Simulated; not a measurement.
Unnamed-code run on MgI₂ (P3m1, 3 atoms in the cell): self-consistent single point.

Method: PBE, harder PAW files (source: dft) (plane waves; the unnamed code).

The change in words: lattice scaled by 0.98; basis.ecutwfc: 420 eV → 745 eV; hamiltonian.pseudopotentials: {kind: paw} (the program's default PAW files) → {kind: paw, source: dft}. Reference geometry:
```
CELL_PARAMETERS angstrom
      2.08537    -3.61198     0.00000
      2.08537     3.61198     0.00000
      0.00000     0.00000     6.89430
ATOMIC_POSITIONS crystal
  Mg 0.00000 0.00000 0.00725
  I  0.33333 0.66667 0.24200
  I  0.66667 0.33333 0.75800
```

Reference input (self-consistent single point, DFT, PBE, plane waves, default PAW files): basis.ecutwfc = 420 eV; kpoints.mp_grid.grid = 7 7 4; hamiltonian.xc = pbe; hamiltonian.pseudopotentials = {kind: paw} (the program's default PAW files); scf.occupations.method = fermi_dirac; scf.occupations.width = 0.01 eV. This run's input differs from it in these lines:

Input for the unnamed code:
```diff
@@ -3,5 +3,5 @@
   lattice:
-    - [2.085375, -3.611975, 0.000000]
-    - [2.085375, 3.611975, 0.000000]
-    - [0.000000, 0.000000, 6.894300]
+    - [2.043667, -3.539736, 0.000000]
+    - [2.043667, 3.539736, 0.000000]
+    - [0.000000, 0.000000, 6.756414]
   atoms:
@@ -11,3 +11,3 @@
 basis:
-  ecutwfc: 420.0 eV
+  ecutwfc: 745.0 eV
 kpoints:
@@ -16,3 +16,3 @@
   xc: pbe
-  pseudopotentials: { kind: paw }
+  pseudopotentials: { kind: paw, source: dft }
 scf:
```

Output (repeated stretches shortened):

```
SCF iter   1: F=—  HF=-16959.273568 eV  |F-HF|=—  |Δ(HF+E_count)|=         —  Δρ=4.62e-2  dr2=4.00e0  ethr=3.10e-3  ⟨swp⟩=6.7  Hψ=3481  notcnv=0
all-band conjugate gradients solve this SCF's bands
preconditioner: auto → Resta (q_TF=auto, 2.388 Å⁻¹)
SCF iter   2: F=—  HF=-16958.138117 eV  |F-HF|=—  |Δ(HF+E_count)|=    1.14e0  Δρ=1.70e-2  dr2=3.65e-1  ethr=3.10e-3  ⟨swp⟩=3.0  Hψ=1819  notcnv=0  defer=28
   [... lines left out ...]
SCF iter   5: F=—  HF=-16958.012808 eV  |F-HF|=—  |Δ(HF+E_count)|=   4.41e-4  Δρ=3.27e-4  dr2=9.45e-5  ethr=3.24e-6  ⟨swp⟩=2.3  Hψ=1146  notcnv=0  defer=28
SCF iter   6: F=—  HF=-16958.013027 eV  |F-HF|=—  |Δ(HF+E_count)|=   2.19e-4  Δρ=9.37e-5  dr2=6.39e-6  ethr=2.15e-7  ⟨swp⟩=2.1  Hψ=1487  notcnv=0  defer=28
SCF iter   7: F=—  HF=-16958.013044 eV  |F-HF|=—  |Δ(HF+E_count)|=   1.68e-5  Δρ=1.97e-5  dr2=6.72e-7  ethr=1.45e-8  ⟨swp⟩=2.0  Hψ=1381  notcnv=0  defer=28
SCF iter   8: F=-16958.013046 eV  HF=-16958.013046 eV  |F-HF|=6.00e-8  |Δ(HF+E_count)|=   2.04e-6  Δρ=5.11e-6  dr2=3.28e-8  ethr=2.27e-10  ⟨swp⟩=12.9  Hψ=3953  notcnv=0
SCF 1 converged in 8 iterations: F = -16958.013046 eV  dr2 = 3.28e-8
Free energy (F): -16958.013046 eV
Internal energy: -16958.013046 eV  (E = F + TS)
E sigma→0 (E₀):  -16958.013046 eV
Fermi energy:    7.300987 eV
--- Forces (eV/Å), atoms counted from 1 ---
  atom   1  Mg     0.00000000    -0.00000000    -0.31063604
  atom   2  I     -0.00000000     0.00000000     0.45864616
  atom   3  I      0.00000000    -0.00000000    -0.14801624
--- Stress (GPa, compression-positive) ---
        3.026529       0.000000       0.000000
        0.000000       3.026529       0.000000
        0.000000       0.000000       3.188781
  P = ⅓ Tr σ = 3.0806 GPa (30.806 kbar)
  The stress holds the Pulay correction. Without it, at fixed plane waves, as pw.x and ABINIT print it: P = 3.0788 GPa
```

The run converged in 8 iterations. Against the reference run the pressure goes from 0.90 to 3.08 GPa, the largest force goes from 0.274 to 0.459 eV/Å and the gap on the mesh goes from 3.529 to 3.561 eV.

The starting cell has typed, rounded lattice constants, without a prior relaxation at this level. Its lattice was rescaled by up to half a per cent. One atom was moved a little off its site on purpose. For this run, on top of that: lattice scaled by 0.98. Spin-orbit coupling is off. The unnamed code's pressure includes its estimate of the finite-basis (Pulay) stress.
